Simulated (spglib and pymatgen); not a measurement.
This cell was written in a non-standard basis with a shifted origin.

```cif
data_Ca2Si4Zn4
_chemical_formula_sum 'Ca2 Si4 Zn4'
_space_group_name_H-M_alt 'P 1'
_space_group_IT_number 1
_cell_length_a 10.94329
_cell_length_b 5.86301
_cell_length_c 4.21242
_cell_angle_alpha 68.947
_cell_angle_beta 90.000
_cell_angle_gamma 48.953
loop_
_space_group_symop_operation_xyz
  'x, y, z'
loop_
_atom_site_label
_atom_site_type_symbol
_atom_site_fract_x
_atom_site_fract_y
_atom_site_fract_z
_atom_site_occupancy
Ca1 Ca 0.71989 0.54939 0.97336 1
Ca2 Ca 0.21989 0.54939 0.47336 1
Si1 Si 0.41200 0.93360 0.28125 1
Si2 Si 0.91200 0.93360 0.78125 1
Si3 Si 0.02779 0.16518 0.66546 1
Si4 Si 0.52779 0.16518 0.16546 1
Zn1 Zn 0.84489 0.79939 0.34836 1
Zn2 Zn 0.34489 0.79939 0.84836 1
Zn3 Zn 0.59489 0.29939 0.59836 1
Zn4 Zn 0.09489 0.29939 0.09836 1
```

Task: What is the symmetry of this crystal? Give space group, standard cell and sites.

Result: Tetragonal, point group 4/mmm, Pearson symbol tI10; the primitive cell holds 5 atoms. Sites, in one of the equivalent choices of origin:

Space group I4/mmm (No. 139); a = b = 4.212 Å, c = 10.100 Å, α = β = γ = 90.00°

```tsv
atom	site	symmetry	x	y	z
Ca	2a	4/mmm	0.0000	0.0000	0.0000
Zn	4d	-4m2	0.0000	0.5000	0.2500
Si	4e	4mm	0.0000	0.0000	0.3842
```

The structure is the DFT-relaxed one (GGA, GGA+U or r2SCAN) of Materials Project entry mp-12137. Analysis: spglib and pymatgen, 0.01 Å.
